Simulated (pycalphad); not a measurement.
## Effect of Mg content in Cu-Mg

CALPHAD calculation (pycalphad, COST 507 light-alloy database (1999)), 1 atm. The database dates from 1999; later assessments differ in places, in temperatures and in the compounds included. Amounts are mole fractions of atoms. Diffusion is slow at the low end, where real alloys seldom reach equilibrium.

Problem. One of these alloys has its liquidus at 1048 K, its solidus at 999 K, and holds LAVES_C15 0.78, fcc 0.22 at 400 K. Which?
(A) Cu-57.34Mg (wt.%)
(B) Cu-11.82Mg (wt.%)
(C) Cu-29.21Mg (wt.%)

Solution. B, Cu-11.82Mg (wt.%). The others: Cu-29.21Mg (wt.%), liquidus 936, solidus 825; Cu-57.34Mg (wt.%), liquidus 806, solidus 760

Database names, with the compositions (at.%) that they take in these runs: LAVES_C15: Cu 64-69 Mg 31-36.
